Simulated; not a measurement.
Spin states of [Ge2H5]+, started from a rough xTB geometry. Each multiplicity (1, 3) was relaxed separately from this start (or a copy with other small noise):

```xyz
7

Ge     1.3081    -0.1479     0.0089
Ge    -1.1497     0.1101     0.0199
H      2.3033     0.9744    -0.0427
H      2.1567    -1.4249     0.0642
H     -1.5812    -0.3393     1.3555
H     -1.3808     1.5979    -0.2412
H     -1.6564    -0.7702    -1.1646
```

Charge 1. Energies are electronic, without zero-point terms. Only these multiplicities were tried. The multiplicity alone is fixed; the spatial state is the one that the search reached.

**Question.** Give the order of the spin states from PBE0/def2-TZVP (unrestricted).

**Answer.** Singlet < triplet. The singlet lies lowest; the triplet follows 43.0 kcal/mol above it.

| state | ΔE (kcal/mol) | <S²> | point group | bonding | Hessian |
|---|---|---|---|---|---|
| singlet | 0.0 | 0.00 | C1 | same bonds | not proven a minimum (small imaginary modes left: 36i cm⁻¹) |
| triplet | 43.0 | 2.00 | Cs | same bonds | minimum |

- singlet: Bonds (Å): Ge1–Ge2 2.461, Ge1–H3 1.535, Ge1–H4 1.535, Ge2–H5 1.529, Ge2–H6 1.522, Ge2–H7 1.527; angles (°): Ge2–Ge1–H3 125.6, Ge2–Ge1–H4 123.2, H3–Ge1–H4 111.2, Ge1–Ge2–H5 100.8, Ge1–Ge2–H6 105.3, Ge1–Ge2–H7 102.2, H5–Ge2–H6 115.6, H5–Ge2–H7 113.8 (the first ones only).
- triplet: Bond lengths (Å): Ge1–Ge2 2.800, Ge1–H3 1.547, Ge1–H4 1.547, Ge2–H5 1.525, Ge2–H6 1.525, Ge2–H7 1.523; angles (°): Ge2–Ge1–H3 90.7, Ge2–Ge1–H4 90.7, H3–Ge1–H4 121.5, Ge1–Ge2–H5 96.1, Ge1–Ge2–H6 96.2, Ge1–Ge2–H7 100.2, H5–Ge2–H6 118.4, H5–Ge2–H7 118.3 (the first ones only).
